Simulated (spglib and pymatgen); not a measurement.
# Ti$_{4}$H$_{7}$ in P-43m

```cif
data_H7Ti4
_chemical_formula_sum 'Ti4 H7'
_space_group_name_H-M_alt 'P-43m'
_space_group_IT_number 215
_space_group_name_Hall 'P -4 2 3'
_cell_length_a 4.38701
_cell_length_b 4.38701
_cell_length_c 4.38701
_cell_angle_alpha 90.000
_cell_angle_beta 90.000
_cell_angle_gamma 90.000
loop_
_atom_site_label
_atom_site_type_symbol
_atom_site_symmetry_multiplicity
_atom_site_Wyckoff_symbol
_atom_site_fract_x
_atom_site_fract_y
_atom_site_fract_z
_atom_site_occupancy
Ti1 Ti 4 e 0.25423 0.25423 0.25423 1
H1 H 3 d 0.00000 0.00000 0.50000 1
H2 H 3 c 0.00000 0.50000 0.50000 1
H3 H 1 a 0.00000 0.00000 0.00000 1
```

### Question
Describe the stacking of atomic layers parallel to (111) and the surface mesh of an ideal cut.

### Answer
Surface mesh 6.204 Å × 6.204 Å, angle 120.0°, area 33.33 Å². The stacking repeats (up to a lateral shift) every 2.533 Å. Layers (atoms within 0.1 Å grouped), per mesh:

```json
[
 {"layer": "1", "height (Å)": "0.00", "atoms": "H3", "gap to next (Å)": "0.63"},
 {"layer": "2", "height (Å)": "0.63", "atoms": "Ti4", "gap to next (Å)": "0.63"},
 {"layer": "3", "height (Å)": "1.27", "atoms": "H4", "gap to next (Å)": "1.27"}
]
```

Structure: Materials Project mp-1101754, relaxed with DFT. (spglib and pymatgen; tolerance 0.01 Å.)
